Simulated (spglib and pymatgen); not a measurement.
Nd$_{2}$EuS$_{4}$ in I-42d

```cif
data_Eu4Nd8S16
_chemical_formula_sum 'Nd8 Eu4 S16'
_space_group_name_H-M_alt 'I-42d'
_space_group_IT_number 122
_space_group_name_Hall 'I -4 2bw'
_cell_length_a 8.64147
_cell_length_b 8.64147
_cell_length_c 8.61727
_cell_angle_alpha 90.000
_cell_angle_beta 90.000
_cell_angle_gamma 90.000
loop_
_atom_site_label
_atom_site_type_symbol
_atom_site_symmetry_multiplicity
_atom_site_Wyckoff_symbol
_atom_site_fract_x
_atom_site_fract_y
_atom_site_fract_z
_atom_site_occupancy
Nd1 Nd 8 d 0.25000 0.37246 0.37500 1
Eu1 Eu 4 b 0.00000 0.00000 0.50000 1
S1 S 16 e 0.17468 0.07490 0.19432 1
```

Question: Decompose the zone-centre vibrations into irreducible representations and say which are IR or Raman active.

Answer: Point group -42m, 14 atoms in the primitive cell, 42 modes. Γ = 4A1 + 5A2 + 5B1 + 6B2 + 11E. Acoustic: B2 + E. IR active: 5B2 + 10E. Raman active: 4A1 + 5B1 + 5B2 + 10E. Silent: 5A2. (Labels as in phonopy's character tables, standard setting.)

The structure is the DFT-relaxed one (GGA, GGA+U or r2SCAN) of Materials Project entry mp-37693. Worked out with spglib and pymatgen to 0.01 Å.
